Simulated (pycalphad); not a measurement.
Computed with pycalphad from the COST 507 light-alloy database (1999), at 1 atm. The database dates from 1999; later assessments differ in places, in temperatures and in the compounds included. Phase fractions are per mole of atoms.

Task: Give the equilibrium state of Y-0.6234Cu (wt.%) at 757 °C.

Result: HCP_A3, fraction 0.983, with <0.01 Cu wt.%; CUY, fraction 0.017, with 41.7 Cu wt.%.

Task: Give the equilibrium state of Y-0.6234Cu (wt.%) at 1477 °C.

Result: HCP_A3, fraction 0.628, with <0.01 Cu wt.%; LIQUID, fraction 0.372, with 1.7 Cu wt.%.

Database names, with the compositions (at.%) that they take in these runs: CUY: Y 50 Cu 50. HCP_A3 is hcp.
